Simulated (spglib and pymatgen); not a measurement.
```
CELL_PARAMETERS angstrom
      3.26246     0.00000     0.00000
      0.00000     4.24960     0.00000
      0.00000     0.00000     7.37284
ATOMIC_POSITIONS crystal
  Sc 0.00000 0.00000 0.00314
  Sc 0.00000 0.50000 0.49793
  Ga 0.50000 0.50000 0.83657
  Ga 0.50000 0.50000 0.17674
  Ga 0.50000 0.00000 0.65554
  Cu 0.50000 0.00000 0.33009
```

Question: Compute the reciprocal basis b1, b2, b3 (a_i·b_j = 2π δ_ij).

Answer: rows in 1/Å:
```
1.9259  0.0000  0.0000
0.0000  1.4785  0.0000
0.0000  0.0000  0.8522
```

Zone volume 2.427 Å⁻³.

Question: Reduce the Γ-centred 8×6×4 Monkhorst–Pack mesh by symmetry and time reversal: how many points are left?

Answer: 60 of 192.

Coordinates from mp-1219423 of the Materials Project (computed, not measured). Analysis: spglib and pymatgen, 0.01 Å.
